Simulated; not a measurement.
Worked example: self-consistent single point of CsI (Fm-3m, 2 atoms in the cell) in the unnamed code.

Method of the run: r2SCAN, harder PAW files (source: dft) made with PBE (plane waves; the unnamed code).

```
CELL_PARAMETERS angstrom
      0.00000     3.75956     3.75956
      3.75956     0.00000     3.75956
      3.75956     3.75956     0.00000
ATOMIC_POSITIONS crystal
  I  0.00000 0.00000 0.00000
  Cs 0.50000 0.50000 0.50000
```

Reference input (self-consistent single point, DFT, r2SCAN, plane waves, harder PAW files (source: dft) made with PBE): basis.ecutwfc = 520 eV; kpoints.mp_grid.grid = 4 4 4; hamiltonian.xc = r2scan; hamiltonian.pseudopotentials = {kind: paw, source: dft}; scf.occupations.method = cold; scf.occupations.width = 0.2 eV. This run's input differs from it in these lines:

Input for the unnamed code:
```diff
@@ -10,3 +10,3 @@
 basis:
-  ecutwfc: 520.0
+  ecutwfc: 210.0
 kpoints:
```

Output (repeated stretches shortened):

```
SCF iter   1: F=—  HF=-13209.509696 eV  |F-HF|=—  |Δ(HF+E_count)|=         —  Δρ=7.92e-2  dr2=5.22e0  dr2_τ=4.96e-1  ethr=3.10e-3  ⟨swp⟩=5.8  Hψ=717  notcnv=0
all-band conjugate gradients solve this SCF's bands
preconditioner: auto → none
SCF iter   2: F=—  HF=-13205.324243 eV  |F-HF|=—  |Δ(HF+E_count)|=    4.19e0  S|Δr|=    0.00e0  Δρ=2.55e-2  dr2=4.02e-1  dr2_τ=2.02e-2  ethr=3.10e-3  ⟨swp⟩=3.6  Hψ=389  notcnv=0
   [... lines left out ...]
SCF iter   5: F=—  HF=-13205.155243 eV  |F-HF|=—  |Δ(HF+E_count)|=   3.57e-4  S|Δr|=    0.00e0  Δρ=8.34e-5  dr2=9.67e-6  dr2_τ=1.55e-7  ethr=3.85e-6  ⟨swp⟩=2.0  Hψ=162  notcnv=0
SCF iter   6: F=—  HF=-13205.155223 eV  |F-HF|=—  |Δ(HF+E_count)|=   2.00e-5  S|Δr|=    0.00e0  Δρ=1.62e-5  dr2=2.37e-7  dr2_τ=8.69e-9  ethr=3.72e-8  ⟨swp⟩=2.0  Hψ=200  notcnv=0
SCF iter   7: F=-13205.155223 eV  HF=-13205.155223 eV  |F-HF|=6.91e-10  |Δ(HF+E_count)|=   3.62e-9  S|Δr|=    0.00e0  Δρ=2.27e-6  dr2=5.35e-9  dr2_τ=1.40e-10  ethr=3.85e-10  ⟨swp⟩=7.5  Hψ=726  notcnv=0
SCF 1 converged in 7 iterations: F = -13205.155223 eV  dr2 = 5.35e-9
Stability not checked (fill_not_monotonic)
Free energy (F): -13205.155223 eV
Internal energy: -13205.155223 eV  (E = F + TS)
E sigma→0 (E₀):  -13205.155223 eV
Fermi energy:    4.701867 eV
--- Forces (eV/Å), atoms counted from 1 ---
  atom   1  I     -0.00000000     0.00000000     0.00000000
  atom   2  Cs     0.00000000    -0.00000000     0.00000000
--- Stress (GPa, compression-positive) ---
       -0.687230       0.000000       0.000000
        0.000000      -0.687230      -0.000000
       -0.000000       0.000000      -0.687230
  P = ⅓ Tr σ = -0.6872 GPa (-6.872 kbar)
  The stress holds the Pulay correction. Without it, at fixed plane waves, as pw.x and ABINIT print it: P = -243.5192 GPa
```

The run converged in 7 iterations. Against the reference run the free energy rises by 19.7 eV/atom, the pressure goes from 1.34 to -0.69 GPa and the gap on the mesh goes from 4.706 to 4.581 eV.

The starting cell was generated: these elements placed on a structure prototype, without a prior relaxation; it need not be a known phase or ordering of this composition. Spin-orbit coupling is off. The unnamed code's pressure includes its estimate of the finite-basis (Pulay) stress. Without the estimate this run gives -243.52 GPa. The cutoff lies below the one recommended for these files.
